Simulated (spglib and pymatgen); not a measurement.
Space group Fm-3m (No. 225); a = b = c = 8.443 Å, α = β = γ = 90.00°

```json
[
 {"atom": "Rb", "site": "8c", "symmetry": "-43m", "x": "0.2500", "y": "0.2500", "z": "0.2500"},
 {"atom": "Ge", "site": "4a", "symmetry": "m-3m", "x": "0.0000", "y": "0.0000", "z": "0.0000"},
 {"atom": "F", "site": "24e", "symmetry": "4m.m", "x": "0.0000", "y": "0.0000", "z": "0.2146"}
]
```

Task: Expand the sites to the full conventional cell.

Result: 36 atoms, in fractional coordinates:

```csv
atom,x,y,z
Rb,0.2500,0.2500,0.2500
Rb,0.2500,0.2500,0.7500
Rb,0.2500,0.7500,0.2500
Rb,0.2500,0.7500,0.7500
Rb,0.7500,0.2500,0.2500
Rb,0.7500,0.2500,0.7500
Rb,0.7500,0.7500,0.2500
Rb,0.7500,0.7500,0.7500
Ge,0.0000,0.0000,0.0000
Ge,0.0000,0.5000,0.5000
Ge,0.5000,0.0000,0.5000
Ge,0.5000,0.5000,0.0000
F,0.0000,0.0000,0.2146
F,0.0000,0.0000,0.7854
F,0.0000,0.2146,0.0000
F,0.0000,0.2854,0.5000
F,0.0000,0.5000,0.2854
F,0.0000,0.5000,0.7146
F,0.0000,0.7146,0.5000
F,0.0000,0.7854,0.0000
F,0.2146,0.0000,0.0000
F,0.2146,0.5000,0.5000
F,0.2854,0.0000,0.5000
F,0.2854,0.5000,0.0000
F,0.5000,0.0000,0.2854
F,0.5000,0.0000,0.7146
F,0.5000,0.2146,0.5000
F,0.5000,0.2854,0.0000
F,0.5000,0.5000,0.2146
F,0.5000,0.5000,0.7854
F,0.5000,0.7146,0.0000
F,0.5000,0.7854,0.5000
F,0.7146,0.0000,0.5000
F,0.7146,0.5000,0.0000
F,0.7854,0.0000,0.0000
F,0.7854,0.5000,0.5000
```

Coordinates from mp-8812 of the Materials Project (computed, not measured). Worked out with spglib and pymatgen to 0.01 Å.
